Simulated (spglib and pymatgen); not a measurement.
# Y4MgCo: one structure

Space group F-43m (No. 216); a = b = c = 13.619 Å, α = β = γ = 90.00°

| atom | site | symmetry | x | y | z |
|---|---|---|---|---|---|
| Y | 16e | .3m | 0.9063 | 0.9063 | 0.9063 |
| Y | 24g | 2.mm | 0.0634 | 0.2500 | 0.2500 |
| Y | 24f | 2.mm | 0.0000 | 0.0000 | 0.3119 |
| Mg | 16e | .3m | 0.6716 | 0.6716 | 0.6716 |
| Co | 16e | .3m | 0.1096 | 0.1096 | 0.1096 |

Problem. Compute the powder pattern for Ag Kα radiation (λ = 0.560885 Å).

Solution. Simulated powder pattern, Ag Kα, λ = 0.560885 Å (kinematic, ideal powder, no thermal factors, no anomalous dispersion; the 30 strongest lines at most, above 1 %, up to 2θ = 30°):

| 2θ (°) | I/Imax (%) | hkl |
|---|---|---|
| 4.09 | 18 | (111) |
| 4.72 | 5.0 | (200) |
| 10.30 | 39 | (331) |
| 10.57 | 2.6 | (420) |
| 11.58 | 57 | (422) |
| 12.28 | 100 | (511)+(333) |
| 13.38 | 32 | (440) |
| 13.99 | 6.6 | (531) |
| 14.19 | 4.7 | (600)+(442) |
| 15.52 | 6.4 | (533) |
| 16.40 | 3.1 | (444) |
| 16.91 | 11 | (551)+(711) |
| 17.08 | 5.7 | (640) |
| 18.20 | 11 | (731)+(553) |
| 19.41 | 15 | (733) |
| 19.55 | 2.8 | (644)+(820) |
| 20.13 | 60 | (660)+(822) |
| 20.54 | 16 | (555)+(751) |
| 21.63 | 2.6 | (911)+(753) |
| 22.66 | 5.1 | (931) |
| 23.65 | 14 | (933)+(755) |
| 24.24 | 10 | (10 2 0)+(862) |
| 24.60 | 13 | (951)+(773) |
| 25.63 | 2.9 | (10 4 0)+(864) |
| 27.26 | 2.4 | (955)+(11 3 1) |
| 27.79 | 2.8 | (10 6 0)+(866) |
| 28.10 | 10 | (973)+(11 3 3) |
| 28.61 | 12 | (884)+(12 0 0) |
| 28.91 | 19 | (11 5 1)+(777) |
| 29.41 | 17 | (10 6 4)+(12 2 2) |

Structure: Materials Project mp-1207998, relaxed with DFT. By spglib and pymatgen, symprec 0.01 Å.
